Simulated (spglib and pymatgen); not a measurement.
# CaAs: one structure

```cif
data_As6Ca6
_chemical_formula_sum 'Ca6 As6'
_space_group_name_H-M_alt 'P-62m'
_space_group_IT_number 189
_space_group_name_Hall 'P -6 -2'
_cell_length_a 7.86585
_cell_length_b 7.86585
_cell_length_c 5.95347
_cell_angle_alpha 90.000
_cell_angle_beta 90.000
_cell_angle_gamma 120.000
loop_
_atom_site_label
_atom_site_type_symbol
_atom_site_symmetry_multiplicity
_atom_site_Wyckoff_symbol
_atom_site_fract_x
_atom_site_fract_y
_atom_site_fract_z
_atom_site_occupancy
Ca1 Ca 3 f 0.00000 0.31388 0.00000 1
Ca2 Ca 3 g 0.35164 0.35164 0.50000 1
As1 As 2 e 0.00000 0.00000 0.29074 1
As2 As 4 h 0.33333 0.66667 0.21360 1
```

List the strongest reflections for Cu Kα radiation (λ = 1.54184 Å).

Simulated powder pattern, Cu Kα, λ = 1.54184 Å (kinematic, ideal powder, no thermal factors, no anomalous dispersion; the 30 strongest lines at most, above 1 %, up to 2θ = 90°):

| 2θ (°) | I/Imax (%) | hkl |
|---|---|---|
| 19.81 | 5.9 | (1 0 -1 1) |
| 22.61 | 76 | (1 1 -2 0) |
| 27.17 | 42 | (1 1 -2 1) |
| 30.23 | 7.6 | (2 0 -2 1) |
| 37.91 | 100 | (1 1 -2 2) |
| 38.08 | 4.7 | (2 1 -3 1) |
| 39.69 | 76 | (3 0 -3 0) |
| 46.16 | 12 | (2 2 -4 0) |
| 47.73 | 8.8 | (1 0 -1 3) |
| 48.77 | 6.8 | (2 2 -4 1) |
| 50.56 | 4.9 | (3 0 -3 2) |
| 51.59 | 7.1 | (1 1 -2 3) |
| 53.44 | 3.8 | (2 0 -2 3) |
| 56.05 | 30 | (2 2 -4 2) |
| 58.74 | 7.4 | (2 1 -3 3) |
| 61.33 | 2.8 | (3 2 -5 1) |
| 62.39 | 3.3 | (0004) |
| 62.48 | 10 | (4 1 -5 0) |
| 64.62 | 4.9 | (4 1 -5 1) |
| 67.00 | 2.8 | (2 2 -4 3) |
| 68.58 | 7.1 | (3 1 -4 3) |
| 70.86 | 29 | (4 1 -5 2) |
| 72.04 | 11 | (3 3 -6 0) |
| 73.24 | 3.5 | (4 0 -4 3) |
| 76.53 | 10 | (3 0 -3 4) |
| 80.78 | 2.9 | (4 1 -5 3) |
| 82.18 | 2.7 | (1 0 -1 5) |
| 85.53 | 7.0 | (6 0 -6 0) |
| 86.61 | 3.3 | (2 0 -2 5) |
| 89.94 | 4.1 | (5 2 -7 0) |

Coordinates from mp-888 of the Materials Project (computed, not measured). (spglib and pymatgen; tolerance 0.01 Å.)
